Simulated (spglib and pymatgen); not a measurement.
Space group R-3m, hexagonal axes (No. 166); a = 4.368 Å, b = 4.368 Å, c = 23.902 Å, α = 90.00°, β = 90.00°, γ = 120.00°

```
atom  site  symmetry       x       y       z
----  ----  --------  ------  ------  ------
Rb      3a       -3m  0.0000  0.0000  0.0000
Nd      3b       -3m  0.0000  0.0000  0.5000
Se      6c        3m  0.0000  0.0000  0.2339
```

**Question.** Compute the powder pattern for Ag Kα radiation (λ = 0.560885 Å).

**Answer.** Simulated powder pattern, Ag Kα, λ = 0.560885 Å (kinematic, ideal powder, no thermal factors, no anomalous dispersion; the 30 strongest lines at most, above 1 %, up to 2θ = 30°):

| 2θ (°) | d (Å) | I/Imax (%) | hkl |
|---|---|---|---|
| 4.03 | 7.967 | 20 | (0003) |
| 8.07 | 3.984 | 3.8 | (0006) |
| 8.92 | 3.606 | 4.9 | (0 1 -1 2) |
| 10.07 | 3.196 | 100 | (1 0 -1 4) |
| 12.70 | 2.535 | 10 | (1 0 -1 7) |
| 13.74 | 2.345 | 37 | (0 1 -1 8) |
| 14.76 | 2.184 | 40 | (1 1 -2 0) |
| 15.30 | 2.106 | 5.2 | (1 1 -2 3) |
| 15.96 | 2.021 | 4.5 | (1 0 -1 10) |
| 16.19 | 1.992 | 5.6 | (0 0 0 12) |
| 16.84 | 1.915 | 3.6 | (1 1 -2 6) |
| 17.12 | 1.884 | 7.0 | (0 1 -1 11) |
| 17.89 | 1.803 | 22 | (0 2 -2 4) |
| 19.52 | 1.654 | 3.1 | (0 2 -2 7) |
| 20.21 | 1.598 | 12 | (2 0 -2 8) |
| 20.77 | 1.556 | 4.2 | (0 1 -1 14) |
| 21.97 | 1.472 | 14 | (1 1 -2 12) |
| 22.67 | 1.427 | 3.1 | (2 0 -2 11) |
| 23.27 | 1.390 | 20 | (2 1 -3 4) |
| 23.29 | 1.389 | 3.5 | (1 0 -1 16) |
| 24.56 | 1.319 | 3.1 | (2 1 -3 7) |
| 25.12 | 1.290 | 13 | (1 2 -3 8) |
| 25.17 | 1.287 | 5.3 | (1 1 -2 15) |
| 25.57 | 1.267 | 2.2 | (2 0 -2 14) |
| 25.70 | 1.261 | 7.9 | (3 0 -3 0) |
| 27.16 | 1.194 | 3.5 | (1 2 -3 11) |
| 27.68 | 1.172 | 2.0 | (0 2 -2 16) |
| 28.62 | 1.135 | 5.4 | (1 1 -2 18) |
| 29.65 | 1.096 | 2.8 | (1 2 -3 14) |
| 29.76 | 1.092 | 4.9 | (2 2 -4 0) |

The structure is the DFT-relaxed one (GGA, GGA+U or r2SCAN) of Materials Project entry mp-10779. (spglib and pymatgen; tolerance 0.01 Å.)
